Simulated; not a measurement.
Molecule: C2H5Br2Si, net charge -1, singlet state. It need not be the lowest isomer of its formula. Whether it binds its extra electron was not tested at this geometry. SMILES: [CH2-][Si](C)(Br)Br
Coordinates optimised at B3LYP-D3(BJ)/def2-TZVP:
```xyz
10

Si    -0.2794    -0.8793     0.0830
C     -1.7621    -1.7621     0.1933
C      1.3277    -1.8538     0.1214
Br     0.3716     0.8484     1.7097
Br    -0.1962     0.4080    -1.8351
H     -2.7060    -1.2925    -0.0625
H     -1.8361    -2.5088     0.9826
H      1.3735    -2.5269    -0.7363
H      1.3549    -2.4495     1.0378
H      2.1926    -1.1915     0.1156
```
Charge -1, spin multiplicity 1.

Parts of the frozen-core correlation energy in def2-SVPD (hartree). Frozen orbitals: 35; correlated occupied orbitals by spin: 16 and 16; virtual: 135 and 135. No spin-orbit coupling. No relativistic terms.

```tsv
term	value
reference (HF)	-5511.74875
MP2 opposite-spin	___
MP2 same-spin	___
CCSD correlation	___
(T)	-0.02662
T1 diagnostic	0.012
largest doubles amplitude	0.019
```

Problem. Fill in the missing entries.

Solution. 
- MP2 opposite-spin, value: -0.50018
- MP2 same-spin, value: -0.16897
- CCSD correlation, value: -0.72084
